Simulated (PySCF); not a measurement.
Gas-phase reaction: Ga(OH)₃ + H₂ ⇌ GaOH + 2 H₂O

Method: PySCF energies plus ideal-gas RRHO corrections (1 bar). † marks an energy on the PBE0/def2-TZVP geometry and frequencies; other levels use their own. MP2 freezes the core. 6-31G* has spherical d functions here. All species are closed-shell singlets. Ga: all electrons, no relativistic terms. Ga(OH)₃, GaOH: computed as isolated molecules; such fragments, hydroxides, amides, oligomers or adducts are transient or little studied in the gas. MP2 isn't extrapolated to the basis-set limit.

| level | ΔH°(298 K), kJ |
|---|---|
| HF/6-31G* | 114 |
| MP2/def2-SVP† | 160 |
| PBE0/def2-QZVP† | ___ |
| r2SCAN/def2-TZVP† | ___ |
| LDA/def2-TZVP† | 133 |

Question: Some entries are withheld; supply them.

Answer: 
- PBE0/def2-QZVP†, ΔH°(298 K), kJ: 95
- r2SCAN/def2-TZVP†, ΔH°(298 K), kJ: 136
